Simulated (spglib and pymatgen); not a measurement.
```yaml
crystal:
  lattice:
    - [6.26585, 0.00000, 0.00000]
    - [-3.13292, 5.42639, 0.00000]
    - [0.00000, 0.00000, 4.59464]
  atoms:
    - { symbol: Y, position: [0.33333, 0.66667, 0.75000] }
    - { symbol: Y, position: [0.66667, 0.33333, 0.25000] }
    - { symbol: Al, position: [0.14520, 0.29040, 0.25000] }
    - { symbol: Al, position: [0.85480, 0.70960, 0.75000] }
    - { symbol: Al, position: [0.85480, 0.14520, 0.75000] }
    - { symbol: Al, position: [0.14520, 0.85480, 0.25000] }
    - { symbol: Al, position: [0.70960, 0.85480, 0.25000] }
    - { symbol: Al, position: [0.29040, 0.14520, 0.75000] }
```

Task: Give the reciprocal lattice vectors (with 2π) and the volume of the Brillouin zone.

Result: rows in 1/Å:
```
1.0028  0.5789  0.0000
0.0000  1.1579  0.0000
0.0000  0.0000  1.3675
```

Zone volume 1.588 Å⁻³.

Task: How many irreducible k-points remain of a Γ-centred 4×4×5 mesh, with time reversal?

Result: 12 of 80.

Structure: Materials Project mp-865527, relaxed with DFT. Analysis: spglib and pymatgen, 0.01 Å.
